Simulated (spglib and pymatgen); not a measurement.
# PdSeS in P2₁2₁2₁

Space group P2₁2₁2₁ (No. 19); a = 5.652 Å, b = 5.769 Å, c = 8.311 Å, α = β = γ = 90.00°

| atom | site | symmetry | x | y | z |
|---|---|---|---|---|---|
| Pd | 4a | 1 | 0.9938 | 0.0078 | 0.0007 |
| Se | 4a | 1 | 0.1094 | 0.1137 | 0.4121 |
| S | 4a | 1 | 0.6074 | 0.1165 | 0.0767 |

Problem. List all atoms of the conventional cell.

Solution. 12 atoms, in fractional coordinates:

```tsv
atom	x	y	z
Pd	0.0062	0.5078	0.4993
Pd	0.4938	0.4922	0.9993
Pd	0.5062	0.9922	0.5007
Pd	0.9938	0.0078	0.0007
Se	0.1094	0.1137	0.4121
Se	0.3906	0.8863	0.9121
Se	0.6094	0.3863	0.5879
Se	0.8906	0.6137	0.0879
S	0.1074	0.3835	0.9233
S	0.3926	0.6165	0.4233
S	0.6074	0.1165	0.0767
S	0.8926	0.8835	0.5767
```

Structure: Materials Project mp-1219871, relaxed with DFT. Worked out with spglib and pymatgen to 0.01 Å.
